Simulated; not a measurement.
Input and output of a self-consistent single point for a (001) slab of AlCo (cut from a parent of space group no. 221; 6 atoms in the cell) (unnamed code).

Method: PBE (plane waves, PAW; the unnamed code).

The change in words: lattice scaled in the plane by 0.98. Reference geometry:
```
CELL_PARAMETERS angstrom
      2.77485     0.00000     0.00000
      0.00000     2.77485     0.00000
      0.00000     0.00000    23.04850
ATOMIC_POSITIONS crystal
  Al 0.00000 0.00000 0.40826
  Al 0.00000 0.00000 0.53058
  Al 0.00000 0.00000 0.65291
  Co 0.50000 0.50000 0.34709
  Co 0.50000 0.50000 0.46942
  Co 0.50000 0.50000 0.59174
```

Reference input (self-consistent single point, DFT, PBE, plane waves, default PAW files): kpoints.mp_grid.grid = 12 12 1; hamiltonian.xc = pbe; hamiltonian.pseudopotentials = {kind: paw} (the program's default PAW files); scf.occupations.method = gaussian; scf.occupations.width = 0.136 eV. This run's input differs from it in these lines:

```diff
@@ -3,4 +3,4 @@
   lattice:
-    - [2.77485300, 0.00000000, 0.00000000]
-    - [0.00000000, 2.77485300, 0.00000000]
+    - [2.71935600, 0.00000000, 0.00000000]
+    - [0.00000000, 2.71935600, 0.00000000]
     - [0.00000000, 0.00000000, 23.04850000]
```

Log, with long lists cut:

```
SCF iter   1: F=—  HF=-16991.323846 eV  |F-HF|=—  |Δ(HF+E_count)|=         —  Δρ=1.00e-2  dr2=8.22e-1  ethr=1.77e-3  ⟨swp⟩=9.4  Hψ=5216  notcnv=0
all-band conjugate gradients solve this SCF's bands
preconditioner: auto → LDOS
SCF iter   2: F=—  HF=-16991.320708 eV  |F-HF|=—  |Δ(HF+E_count)|=   3.14e-3  Δρ=1.08e-2  dr2=1.89e-1  ethr=1.37e-3  ⟨swp⟩=2.0  Hψ=1361  notcnv=0  defer=14
   [... lines left out ...]
SCF iter   8: F=—  HF=-16991.305299 eV  |F-HF|=—  |Δ(HF+E_count)|=   1.19e-4  Δρ=8.71e-5  dr2=1.06e-5  ethr=1.31e-7  ⟨swp⟩=2.0  Hψ=1447  notcnv=0  defer=5
SCF iter   9: F=—  HF=-16991.305304 eV  |F-HF|=—  |Δ(HF+E_count)|=   5.36e-6  Δρ=2.80e-5  dr2=2.20e-6  ethr=1.76e-8  ⟨swp⟩=2.2  Hψ=1420  notcnv=0  defer=5
SCF iter  10: F=—  HF=-16991.305305 eV  |F-HF|=—  |Δ(HF+E_count)|=   4.53e-7  Δρ=1.05e-5  dr2=1.74e-7  ethr=3.66e-9  ⟨swp⟩=1.5  Hψ=1101  notcnv=0  defer=5
SCF iter  11: F=-16991.305305 eV  HF=-16991.305305 eV  |F-HF|=4.97e-8  |Δ(HF+E_count)|=   3.32e-7  Δρ=7.84e-6  dr2=9.57e-8  ethr=1.67e-10  ⟨swp⟩=11.0  Hψ=4683  notcnv=0
SCF 1 converged in 11 iterations: F = -16991.305305 eV  dr2 = 9.57e-8
Free energy (F): -16991.305305 eV
Internal energy: -16991.251418 eV  (E = F + TS)
E sigma→0 (E₀):  -16991.278362 eV
Entropy (-TS):   -0.053886 eV (-8.981 meV/atom)
Fermi energy:    3.333439 eV
--- Forces (eV/Å), atoms counted from 1 ---
  atom   1  Al     0.00000000     0.00000000    -0.89351937
  atom   2  Al    -0.00000000     0.00000000    -0.38841458
  atom   3  Al     0.00000000     0.00000000     0.70090022
  atom   4  Co     0.00000000     0.00000000    -0.24679676
  atom   5  Co     0.00000000     0.00000000     0.15289869
  atom   6  Co     0.00000000     0.00000000     0.67489091
--- Stress (GPa, compression-positive) ---
        5.159502       0.000000      -0.000000
        0.000000       5.159502       0.000000
        0.000000       0.000000       5.899097
  P = ⅓ Tr σ = 5.4060 GPa (54.060 kbar)
  The stress holds the Pulay correction. Without it, at fixed plane waves, as pw.x and ABINIT print it: P = 5.3598 GPa
```

The run converged in 11 iterations. Against the reference run the free energy rises by 24.2 meV/atom and the largest force goes from 0.923 to 0.894 eV/Å.

The starting cell comes from a database of computed structures (which also holds hypothetical and non-ambient phases and stackings), without a prior relaxation at this level. The slab is cut from that crystal, and its faces are unrelaxed. Its lattice was rescaled in the plane by a random factor within 2.5 % of one. For this run, on top of that: lattice scaled in the plane by 0.98. Spin polarisation is off. The two faces of this cut differ, and no dipole correction was used.

Keys are those of the unnamed code.
